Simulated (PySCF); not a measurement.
Br3Si, SMILES Br[Si](Br)Br, multiplicity 2. Coordinates come from a PBE0-D3(BJ)/def2-SVP optimisation. The isomer is the one that the SMILES or the coordinates give; other isomers of the formula were not compared.

Q: Give the equilibrium geometry at PBE0-D3(BJ)/def2-SVP (PySCF confirms it by a frequency run) as Cartesian coordinates in Å, and its point group. (The exact figures need the calculation; the answer reports its results.)

A: point group C3v.
```xyz
4

Br     1.8196     1.0505    -0.0856
Si     0.0000     0.0000     0.6420
Br     0.0000    -2.1011    -0.0856
Br    -1.8196     1.0505    -0.0856
```
Charge 0, spin multiplicity 2.
